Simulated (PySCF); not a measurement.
Gas-phase reaction: GeCl2 + GeH2 + 2 Cl2 → 2 GeHCl3

Computed with PySCF (xtb for GFN2) and rigid-rotor harmonic-oscillator thermochemistry at 1 bar. † marks an energy on the PBE0/def2-TZVP geometry and frequencies; other levels use their own. CCSD(T) freezes the core. 6-31G* has spherical d functions here. All species are closed-shell singlets. B3LYP is the form with VWN-RPA correlation. Ge: all electrons, no relativistic terms. GeH2: computed as isolated molecules; such fragments, hydroxides, amides, oligomers or adducts are transient or little studied in the gas. CCSD(T) isn't extrapolated to the basis-set limit; its ΔH°(298 K) is -853.9 kJ in def2-SVP and -848.5 kJ in def2-TZVPP. The harmonic model lacks anharmonicity and excited electronic states, which grow with temperature; levels with a mode under 35 cm⁻¹ are left out.

```json
[
 {"level": "B3LYP/6-31G*", "ΔE electronic, kJ": "-775", "ΔH°(298 K), kJ": "-757", "ΔS°(298 K), J/K": "-302", "ΔG°(2500 K), kJ": "-57"},
 {"level": "BLYP/def2-TZVP†", "ΔE electronic, kJ": "-701", "ΔH°(298 K), kJ": "-683", "ΔS°(298 K), J/K": "-302", "ΔG°(2500 K), kJ": "17"},
 {"level": "CCSD(T)/def2-SVP†", "ΔE electronic, kJ": "-871", "ΔH°(298 K), kJ": "-854", "ΔS°(298 K), J/K": "-302", "ΔG°(2500 K), kJ": "-153"},
 {"level": "CCSD(T)/def2-TZVPP†", "ΔE electronic, kJ": "-866", "ΔH°(298 K), kJ": "-848", "ΔS°(298 K), J/K": "-302", "ΔG°(2500 K), kJ": "-148"},
 {"level": "GFN2-xTB", "ΔE electronic, kJ": "-579", "ΔH°(298 K), kJ": "-566", "ΔS°(298 K), J/K": "-289", "ΔG°(2500 K), kJ": "94"},
 {"level": "PBE/def2-SVP", "ΔE electronic, kJ": "-816", "ΔH°(298 K), kJ": "-799", "ΔS°(298 K), J/K": "-301", "ΔG°(2500 K), kJ": "-100"},
 {"level": "PBE/def2-TZVP†", "ΔE electronic, kJ": "-775", "ΔH°(298 K), kJ": "-758", "ΔS°(298 K), J/K": "-302", "ΔG°(2500 K), kJ": "-57"},
 {"level": "PBE0/def2-QZVP†", "ΔE electronic, kJ": "-825", "ΔH°(298 K), kJ": "-808", "ΔS°(298 K), J/K": "-302", "ΔG°(2500 K), kJ": "-107"},
 {"level": "LDA/def2-TZVP†", "ΔE electronic, kJ": "-853", "ΔH°(298 K), kJ": "-836", "ΔS°(298 K), J/K": "-302", "ΔG°(2500 K), kJ": "-136"},
 {"level": "ωB97M-V/def2-TZVP†", "ΔE electronic, kJ": "-826", "ΔH°(298 K), kJ": "-809", "ΔS°(298 K), J/K": "-302", "ΔG°(2500 K), kJ": "-108"}
]
```
ΔH° is lowest at CCSD(T)/def2-SVP† and highest at GFN2-xTB. No reference value is set beside these.
